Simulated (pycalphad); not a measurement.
Source of the numbers: pycalphad with the COST 507 light-alloy database (1999); pressure 1 atm. No gas phase is included, though pure Mg would boil below 1327 °C. These are 1990s assessments: newer ones move some temperatures and phases. Kinetics are ignored, which matters at the lower temperatures.

# Cu-15.22Mg (wt.%): equilibrium cooling sequence

```csv
T (°C),phases above,phases below
799.7,liquid,LAVES_C15 + liquid
758.0,LAVES_C15 + liquid,LAVES_C15
572.3,LAVES_C15,fcc + LAVES_C15
```

Changes were sought between steps of 50 K, so a narrower field can be missed.

Database names, with the compositions (at.%) that they take in these runs: LAVES_C15: Cu 67 Mg 32.
